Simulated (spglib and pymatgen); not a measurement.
# CsTlO$_{2}$ structure problem

Space group P6₃/mmc (No. 194); a = b = 3.557 Å, c = 13.387 Å, α = β = 90.00°, γ = 120.00°

| atom | site | symmetry | x | y | z |
|---|---|---|---|---|---|
| Cs | 2d | -6m2 | 0.6667 | 0.3333 | 0.2500 |
| Tl | 2a | -3m. | 0.0000 | 0.0000 | 0.0000 |
| O | 4f | 3m. | 0.3333 | 0.6667 | 0.0859 |

Question: Which lines does a powder of this crystal give with Mo Kα radiation (λ = 0.71073 Å)?

Answer: Simulated powder pattern, Mo Kα, λ = 0.71073 Å (kinematic, ideal powder, no thermal factors, no anomalous dispersion; the 30 strongest lines at most, above 1 %, up to 2θ = 45°):

```tsv
2θ (°)	d (Å)	I/Imax (%)	hkl
6.09	6.693	13	(0002)
12.19	3.347	38	(0004)
13.25	3.081	13	(1 0 -1 0)
13.60	3.002	17	(1 0 -1 1)
14.59	2.798	100	(1 0 -1 2)
16.12	2.535	23	(1 0 -1 3)
18.04	2.267	19	(1 0 -1 4)
20.26	2.021	6.3	(1 0 -1 5)
22.68	1.807	37	(1 0 -1 6)
23.05	1.779	29	(1 1 -2 0)
23.86	1.719	3.3	(1 1 -2 2)
24.52	1.673	6.4	(0008)
25.27	1.625	3.2	(1 0 -1 7)
26.15	1.571	31	(1 1 -2 4)
27.39	1.501	19	(2 0 -2 2)
27.97	1.470	5.5	(1 0 -1 8)
28.25	1.456	4.3	(2 0 -2 3)
29.43	1.399	4.9	(2 0 -2 4)
30.77	1.339	3.2	(1 0 -1 9)
32.56	1.268	13	(2 0 -2 6)
33.65	1.228	9.9	(1 0 -1 10)
33.91	1.219	15	(1 1 -2 8)
36.09	1.147	16	(2 1 -3 2)
36.77	1.127	3.6	(2 1 -3 3)
37.71	1.100	4.5	(2 1 -3 4)
40.27	1.032	13	(2 1 -3 6)
40.49	1.027	5.0	(3 0 -3 0)
41.18	1.010	5.2	(2 0 -2 10)
42.45	0.982	7.1	(3 0 -3 4)
44.18	0.945	7.4	(1 1 -2 12)
```

Structure: Materials Project mp-1178388, relaxed with DFT. (spglib and pymatgen; tolerance 0.01 Å.)
